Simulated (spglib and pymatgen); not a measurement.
Space group Ima2 (No. 46); a = 23.200 Å, b = 5.536 Å, c = 5.416 Å, α = 90.00°, β = 90.00°, γ = 90.00°

```tsv
atom	site	symmetry	x	y	z
Sr	8c	1	0.1515	0.4817	0.4985
Tb	4a	..2	0.0000	0.0000	0.0005
Ga	4b	m..	0.7500	0.0691	0.4620
Cu	8c	1	0.0716	0.5010	0.0008
O	4b	m..	0.7500	0.1165	0.1097
O	8c	1	0.0640	0.7501	0.2509
O	8c	1	0.0618	0.2486	0.2497
O	8c	1	0.1770	0.4532	0.0292
```

Problem. List the strongest reflections for Cu Kα1 radiation (λ = 1.54056 Å).

Solution. Simulated powder pattern, Cu Kα1, λ = 1.54056 Å (kinematic, ideal powder, no thermal factors, no anomalous dispersion; the 30 strongest lines at most, above 1 %, up to 2θ = 90°):

```json
[
 {"2θ (°)": "7.61", "I/Imax (%)": "48", "hkl": "(200)"},
 {"2θ (°)": "15.26", "I/Imax (%)": "3.3", "hkl": "(400)"},
 {"2θ (°)": "22.95", "I/Imax (%)": "6.5", "hkl": "(011)"},
 {"2θ (°)": "24.21", "I/Imax (%)": "8.4", "hkl": "(211)"},
 {"2θ (°)": "32.31", "I/Imax (%)": "28", "hkl": "(020)"},
 {"2θ (°)": "32.71", "I/Imax (%)": "100", "hkl": "(611)"},
 {"2θ (°)": "33.05", "I/Imax (%)": "30", "hkl": "(002)"},
 {"2θ (°)": "38.76", "I/Imax (%)": "26", "hkl": "(811)"},
 {"2θ (°)": "40.03", "I/Imax (%)": "5.5", "hkl": "(620)"},
 {"2θ (°)": "40.64", "I/Imax (%)": "4.7", "hkl": "(602)"},
 {"2θ (°)": "45.81", "I/Imax (%)": "3.2", "hkl": "(802)"},
 {"2θ (°)": "46.90", "I/Imax (%)": "31", "hkl": "(022)"},
 {"2θ (°)": "46.96", "I/Imax (%)": "8.0", "hkl": "(12 0 0)"},
 {"2θ (°)": "47.58", "I/Imax (%)": "5.1", "hkl": "(222)"},
 {"2θ (°)": "55.40", "I/Imax (%)": "3.2", "hkl": "(14 0 0)"},
 {"2θ (°)": "57.88", "I/Imax (%)": "17", "hkl": "(631)"},
 {"2θ (°)": "58.15", "I/Imax (%)": "6.5", "hkl": "(12 2 0)"},
 {"2θ (°)": "58.62", "I/Imax (%)": "7.1", "hkl": "(12 0 2)"},
 {"2θ (°)": "58.81", "I/Imax (%)": "19", "hkl": "(613)"},
 {"2θ (°)": "60.75", "I/Imax (%)": "4.4", "hkl": "(14 1 1)"},
 {"2θ (°)": "61.97", "I/Imax (%)": "7.5", "hkl": "(831)+(332)"},
 {"2θ (°)": "62.86", "I/Imax (%)": "6.1", "hkl": "(813)"},
 {"2θ (°)": "67.63", "I/Imax (%)": "3.3", "hkl": "(040)"},
 {"2θ (°)": "68.54", "I/Imax (%)": "7.6", "hkl": "(12 2 2)"},
 {"2θ (°)": "69.34", "I/Imax (%)": "4.2", "hkl": "(004)"},
 {"2θ (°)": "75.45", "I/Imax (%)": "6.3", "hkl": "(14 2 2)"},
 {"2θ (°)": "77.99", "I/Imax (%)": "6.6", "hkl": "(633)"},
 {"2θ (°)": "78.58", "I/Imax (%)": "3.9", "hkl": "(024)"},
 {"2θ (°)": "81.58", "I/Imax (%)": "3.4", "hkl": "(833)"},
 {"2θ (°)": "87.77", "I/Imax (%)": "5.0", "hkl": "(20 1 1)"}
]
```

Coordinates from mp-541327 of the Materials Project (computed, not measured). (spglib and pymatgen; tolerance 0.01 Å.)
